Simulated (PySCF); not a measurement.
Gas-phase reaction: 2 HBNH + 2 BCl2 + N2 + 4 HCl ⇌ 4 BCl2NH2

Energies from PySCF (xtb for GFN2), thermal terms from the rigid-rotor harmonic-oscillator model, ideal gas at 1 bar. † marks an energy on the PBE0/def2-TZVP geometry and frequencies; other levels use their own. MP2 and CCSD(T) freeze the core. 6-31G* has spherical d functions here. Open shells (unrestricted): BCl2 (multiplicity 2); the rest are closed-shell singlets. GFN2 has no spin-polarisation term. B3LYP is the form with VWN-RPA correlation. HBNH, BCl2NH2: computed as isolated molecules; such fragments, hydroxides, amides, oligomers or adducts are transient or little studied in the gas. MP2 isn't extrapolated to the basis-set limit; its ΔH°(298 K) is -1324.2 kJ in def2-SVP and -1326.0 kJ in def2-TZVPP. CCSD(T) isn't extrapolated to the basis-set limit; its ΔH°(298 K) is -1281.6 kJ in def2-SVP and -1281.1 kJ in def2-TZVPP. The harmonic model lacks anharmonicity and excited electronic states, which grow with temperature; levels with a mode under 35 cm⁻¹ are left out. Internal rotation in BCl2NH2 is treated as a harmonic vibration of one conformer, which makes the entropy rough.

```
level                ΔE electronic, kJ  ΔH°(298 K), kJ  ΔS°(298 K), J/K  ΔG°(1400 K), kJ
-------------------  -----------------  --------------  ---------------  ---------------
B3LYP/6-31G*                     -1417           -1331             -722             -319
CCSD(T)/def2-TZVPP†              -1367           -1281             -723             -268
GFN2-xTB                         -1403           -1321             -712             -329
MP2/def2-SVP†                    -1410           -1324             -723             -311
PBE0/def2-QZVP†                  -1445           -1359             -723             -345
PBE0/def2-TZVP                   -1451           -1365             -723             -351
LDA/def2-TZVP†                   -1645           -1559             -723             -546
ωB97M-V/def2-TZVP†               -1443           -1357             -723             -344
ωB97X-V/def2-TZVP†               -1445           -1359             -723             -346
```
ΔH° is lowest at LDA/def2-TZVP† and highest at CCSD(T)/def2-TZVPP†. No reference value is set beside these.
